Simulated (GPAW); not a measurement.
# S/Ni(100): work function by functional and basis, part 2 of 2

Wanted: work functions and dipole of S/Ni(100), with the cost of each level.

GPAW 26.7.0; GPAW, PAW setups; slab in vacuum, relaxation (the session's first sound run).

So far, upper work function (eV): step 2 (relaxation, PBE, GPAW) 4.43; step 4 (self-consistent run: xc = "vdW-DF2", GPAW, PAW setups, GPAW) 4.80; step 5 (OptPBE vdW: xc = "optPBE-vdW", GPAW, PAW setups, GPAW) 4.67; step 6 (self-consistent run: xc = "RPBE") 4.32; step 7 (self-consistent run: xc = "revPBE") 4.32.

### Step 8. Self-consistent run: xc = "LDA"

The same geometry under LDA, to see how far the functional moves the levels against the vacuum.

File run.py:

```python
import json
import numpy as np
from ase import Atoms
from gpaw import GPAW, PW

slab = Atoms(
    ['Ni', 'Ni', 'Ni', 'Ni', 'S'],
    positions=[
        [1.24451, 1.24451, 7.00000],
        [0.00000, 0.00000, 8.76000],
        [1.24451, 1.24451, 10.53184],
        [-0.00000, -0.00000, 12.37019],
        [1.24451, 1.24451, 13.99278]],
    cell=[[2.48902, 0.0, 0.0], [0.0, 2.48902, 0.0], [0.0, 0.0, 20.9183]],
    pbc=[True, True, False],
    magmoms=[0.7, 0.7, 0.7, 0.7, 0.0])

slab.calc = GPAW(mode=PW(400), xc='LDA', kpts={'size': (13, 13, 1), 'gamma': True},
                 occupations={'name': 'fermi-dirac', 'width': 0.1}, nbands='160%',
                 convergence={'density': 1e-05}, maxiter=200,
                 poissonsolver={'dipolelayer': 'xy'},
                 symmetry={'tolerance': 1e-3}, txt='slab.txt')
result = {}
energy = slab.get_potential_energy()
fermi = slab.calc.get_fermi_level()
v = slab.calc.get_electrostatic_potential().mean((0, 1)) - fermi
n = slab.calc.get_pseudo_density().mean((0, 1))
L = slab.cell[2, 2]
z = np.arange(len(v)) * L / len(v)
low, high = slab.positions[:, 2].min(), slab.positions[:, 2].max()
below, above = np.interp([low - 4.8, high + 4.8], z, v)
slopes = [np.interp(x, z, np.gradient(v, z)) for x in (low - 4.8, high + 4.8)]
eps = np.array([[slab.calc.get_eigenvalues(k, s) for k in range(len(slab.calc.get_ibz_k_points()))]
                for s in range(slab.calc.get_number_of_spins())]) - fermi
top, bottom = eps[eps < 0].max(), eps[eps > 0].min()
dipole = slab.get_dipole_moment()[2]
print(f'energy {energy:.4f} eV, Fermi level {fermi:.4f} eV, dipole {dipole:.5f} e A')
print(f'potential 4.8 A off the faces, from the Fermi level: lower {below:.4f} eV, upper {above:.4f} eV')
print(f'slope of the potential there: lower {slopes[0]:.5f}, upper {slopes[1]:.5f} eV/A')
print(f'nearest levels on the mesh: {top:.4f} and {bottom:.4f} eV')
print('magnetic moment', round(slab.get_magnetic_moment(), 3))
result.update(energy=energy, fermi=fermi, dipole=dipole, below=below, above=above, slopes=slopes, edges=[top, bottom],
              z=z.tolist(), v=v.tolist(), n=n.tolist(), positions=slab.positions.tolist(),
              forces=slab.get_forces(apply_constraint=False).tolist(), moments=slab.get_magnetic_moments().tolist())
json.dump(result, open('result.json', 'w'))
```

Command:

```
OMP_NUM_THREADS=1 OPENBLAS_NUM_THREADS=1 python run.py
```

Elapsed: 6.1 min, on 1 thread of Arm Neoverse V1, shared host; peak memory 0.3 GiB.

This step gave:

- dipole along the normal: 0.02117 e·Å
- levels nearest the Fermi level on the mesh: -1.68e-5, 0.001235 eV from the Fermi level
- upper work function: 4.697 eV
- lower work function: 5.314 eV
- site moments: 0.7535, 0.6553, 0.5933, 0.1348, 0.01180 μB
- sum of the site moments: 2.149 μB

Electrostatic potential energy of an electron (without an applied field's), less the Fermi level, planar mean against z:

z (Å), electrostatic potential energy of an electron (without an applied field's), less the Fermi level, planar mean (eV) and a bar from the least value:
```
      0.0        5.0 ##############################
      0.5        5.3 ##############################
      1.0        5.3 ##############################
      1.5        5.3 ##############################
      2.0        5.3 ##############################
      2.5        5.3 ##############################
      3.0        5.3 ##############################
      3.5        5.3 ##############################
      4.0        5.3 ##############################
      4.5        5.3 ##############################
      5.0        5.1 ##############################
      5.5        4.5 #############################
      6.0        2.2 ###########################
      6.5       -5.6 ####################
      7.0      -15.2 ############
      7.5       -6.0 ####################
      8.0       -2.1 ########################
      8.5      -11.9 ###############
      9.0      -12.4 ###############
      9.5       -2.2 #######################
     10.0       -5.4 #####################
     10.5      -15.2 ############
     11.0       -6.7 ####################
     11.5       -1.1 ########################
     12.0       -9.4 #################
     12.5      -15.2 ############
     13.0       -5.9 ####################
     13.5      -11.2 ################
     14.0      -29.1 
     14.5       -8.9 ##################
     15.0        1.7 ###########################
     15.5        4.1 #############################
     16.0        4.6 #############################
     16.5        4.7 #############################
     17.0        4.7 #############################
     17.5        4.7 #############################
     18.0        4.7 #############################
     18.5        4.7 #############################
     19.0        4.7 #############################
     19.5        4.7 #############################
     20.0        4.7 #############################
     20.5        4.7 #############################
```

The upper face's work function is 4.697 eV, against 4.425 eV in the first plane-wave PBE run at this geometry.

### Step 9. Real-space grid: mode = "fd"

A real-space grid is a second complete basis, so it checks the plane-wave result.

run.py, as its differences from that of step 8:

```diff
@@ -3,3 +3,3 @@
 from ase import Atoms
-from gpaw import GPAW, PW
+from gpaw import GPAW
 
@@ -17,3 +17,3 @@
 
-slab.calc = GPAW(mode=PW(400), xc='LDA', kpts={'size': (13, 13, 1), 'gamma': True},
+slab.calc = GPAW(mode='fd', h=0.18, xc='PBE', kpts={'size': (13, 13, 1), 'gamma': True},
                  occupations={'name': 'fermi-dirac', 'width': 0.1}, nbands='160%',
```

Wall time 28 min (1 thread); peak memory 1.2 GiB.

Numbers from this step:

* dipole along the normal: 0.01833 e·Å
* levels nearest the Fermi level on the mesh: -7.53e-5, 0.003029 eV from the Fermi level
* upper work function: 4.425 eV
* lower work function: 4.960 eV
* site moments: 0.7854, 0.6925, 0.6476, 0.1741, 0.01591 μB
* sum of the site moments: 2.316 μB

The upper face's work function is 4.425 eV, against 4.425 eV in the first plane-wave PBE run at this geometry.

### Step 10. Atomic orbitals: mode = "lcao"

Atom-centred orbitals end a few angstrom from the surface, which tests how much the density's tail matters.

run.py, as its differences from that of step 9:

```diff
@@ -17,4 +17,4 @@
 
-slab.calc = GPAW(mode='fd', h=0.18, xc='PBE', kpts={'size': (13, 13, 1), 'gamma': True},
-                 occupations={'name': 'fermi-dirac', 'width': 0.1}, nbands='160%',
+slab.calc = GPAW(mode='lcao', basis='dzp', h=0.18, xc='PBE', kpts={'size': (13, 13, 1), 'gamma': True},
+                 occupations={'name': 'fermi-dirac', 'width': 0.1}, nbands='120%',
                  convergence={'density': 1e-05}, maxiter=200,
```

The job ended after 49 min (1 thread; peak memory 0.32 GiB).

This step gave:

- dipole along the normal: 0.01803 e·Å
- levels nearest the Fermi level on the mesh: -0.002936, 0.004204 eV from the Fermi level
- upper work function: 4.408 eV
- lower work function: 4.934 eV
- site moments: 0.7805, 0.6824, 0.6461, 0.1819, 0.01581 μB
- sum of the site moments: 2.307 μB

The electrostatic potential energy of an electron (without an applied field's), less the Fermi level, planar mean oscillates, so the rows of the table below give means over windows of 1.8 Å about each position, cut where the curve ends. Its maxima inside the range that stand out by 2 % of the span (Å: eV): 7.8: -2.18, 9.6: -2.09, 11.5: -1.47, 13.2: -5.66. Its minima: 7.0: -15.7, 8.7: -15.9, 10.5: -15.8, 12.4: -16.4, 14.0: -29.8.

The electrostatic potential energy of an electron (without an applied field's), less the Fermi level, planar mean by z; means over each step:

| z (Å) | electrostatic potential energy of an electron (without an applied field's), less the Fermi level, planar mean (eV) |
| --- | --- |
| 0.90 | 4.93 |
| 2.70 | 4.93 |
| 4.50 | 4.78 |
| 6.30 | -4.24 |
| 8.10 | -8.59 |
| 9.90 | -8.48 |
| 11.70 | -8.10 |
| 13.50 | -15.4 |
| 15.30 | 1.11 |
| 17.10 | 4.40 |
| 18.90 | 4.41 |
| 20.70 | 4.41 |

The upper face's work function is 4.408 eV, against 4.425 eV in the first plane-wave PBE run at this geometry.

### Step 11. All levels side by side

Times are for 1 thread of Arm Neoverse V1, shared host. Results by setting:

```
no.         run  upper work function (eV)  lower work function (eV)     time  memory (GiB)
  1          pw                     4.425                     4.961  6.1 min           0.3
  2     vdW DF2                     4.799                     5.314  6.8 min          0.38
  3  optPBE vdW                     4.668                     5.124  8.3 min          0.38
  4        RPBE                     4.319                     4.795  6.4 min           0.3
  5      revPBE                     4.321                     4.817  6.3 min           0.3
  6         LDA                     4.697                     5.314  6.1 min           0.3
  7          fd                     4.425                     4.960   28 min           1.2
  8        lcao                     4.408                     4.934   49 min          0.32
```

### Step 12. Side by side

Results and costs are gathered.

This step: comparison of work functions, dipole and cost (GPAW 26.7.0).

Ladder, by row:

```csv
step,code,"work function, upper (eV)","work function, lower (eV)",dipole (e Å),wall time (s),peak memory (GiB),threads
pw,GPAW,4.425,4.961,0.0184,366,0.3,1
vdW-DF2,GPAW,4.799,5.314,0.01768,409.3,0.38,1
optPBE-vdW,GPAW,4.668,5.124,0.01567,499.6,0.38,1
RPBE,GPAW,4.319,4.795,0.01632,382.9,0.3,1
revPBE,GPAW,4.321,4.817,0.01703,377.9,0.3,1
LDA,GPAW,4.697,5.314,0.02117,368.8,0.3,1
fd,GPAW,4.425,4.96,0.01833,1666,1.17,1
lcao,GPAW,4.408,4.934,0.01803,2922,0.32,1
```

### Step 13. A changed run

One more run, with changed settings.

This step: GPAW, PAW setups; slab in vacuum (GPAW 26.7.0).

run.py, as its differences from that of step 10:

```diff
@@ -17,5 +17,5 @@
 
-slab.calc = GPAW(mode='lcao', basis='dzp', h=0.18, xc='PBE', kpts={'size': (13, 13, 1), 'gamma': True},
-                 occupations={'name': 'fermi-dirac', 'width': 0.1}, nbands='120%',
-                 convergence={'density': 1e-05}, maxiter=200,
+slab.calc = GPAW(mode='fd', h=0.4, xc='PBE', kpts={'size': (13, 13, 1), 'gamma': True},
+                 occupations={'name': 'fermi-dirac', 'width': 0.1}, nbands='160%',
+                 convergence={'density': 1e-05}, maxiter=100,
                  poissonsolver={'dipolelayer': 'xy'},
```

Elapsed: 6.1 min, on 1 thread; peak memory 0.33 GiB.

The run finished. A setting was moved off its sound value on purpose, so it serves as a test and not as the result.

The fault put into the input: a grid far too coarse (mode = "fd" and h = 0.4).

Side by side:

```csv
quantity,this run,sound run,difference
dipole along the normal (e·Å),0.021417,0.018397,0.00302
upper work function (eV),4.3573,4.4251,-0.0678
lower work function (eV),4.9828,4.9615,0.0214
sum of the site moments (μB),2.2839,2.3174,-0.0335
```

The two runs differ clearly in the upper work function: 4.36 eV against 4.43 eV.

### Step 14. Results

```yaml
work_function_upper_and_lower_face: 4.425 and 4.961 eV
dipole_along_the_normal: 0.0184 e Å
```

With plane waves and PBE the work function is 4.43 eV on the upper face and 4.96 eV on the lower. The two faces differ by 0.54 eV, the step that the slab's dipole makes (e p/(ε0 A) gives 0.54 eV), so the dipole layer is needed. Over the sound runs of the table the upper face's work function spans 4.319 (RPBE) to 4.799 eV (vdW-DF2). The cell of 6.20 Å² holds one S, started on one chosen site; other sites and coverages weren't tried. One magnetic start was tried; another order may lie lower. The in-plane lattice was kept as typed, which isn't the functional's own and leaves some strain; spin-orbit coupling and temperature are left out.

[Logs are printed without paths, hosts, clocks, repeated set-up lines and the standing remarks that a program may print on its own settings, such as how far it seeks lower states.]

[Hosts, paths, dates, database ids (printed as entryN), source tags and the programs' standing remarks are cut or masked in the printed files.]
